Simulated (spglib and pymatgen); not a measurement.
KCrCl₃ in P4mm

Space group P4mm (No. 99); a = 4.9779 Å, b = 4.9779 Å, c = 4.9706 Å, α = 90.00°, β = 90.00°, γ = 90.00°

```json
[
 {"atom": "K", "site": "1a", "symmetry": "4mm", "x": "0.0000", "y": "0.0000", "z": "0.9968"},
 {"atom": "Cr", "site": "1b", "symmetry": "4mm", "x": "0.5000", "y": "0.5000", "z": "0.4851"},
 {"atom": "Cl", "site": "2c", "symmetry": "2mm.", "x": "0.0000", "y": "0.5000", "z": "0.4854"},
 {"atom": "Cl", "site": "1b", "symmetry": "4mm", "x": "0.5000", "y": "0.5000", "z": "0.9850"}
]
```

Task: How many optical modes are there at Γ, of which symmetry, and which show in IR and Raman spectra?

Result: Point group 4mm, 5 atoms in the primitive cell, 15 modes. Γ = 4A1 + B1 + 5E. Acoustic: A1 + E. IR active: 3A1 + 4E. Raman active: 3A1 + B1 + 4E. Silent: none. (Labels as in phonopy's character tables, standard setting.)

Coordinates from mp-998420 of the Materials Project (computed, not measured). Analysis: spglib and pymatgen, 0.01 Å.
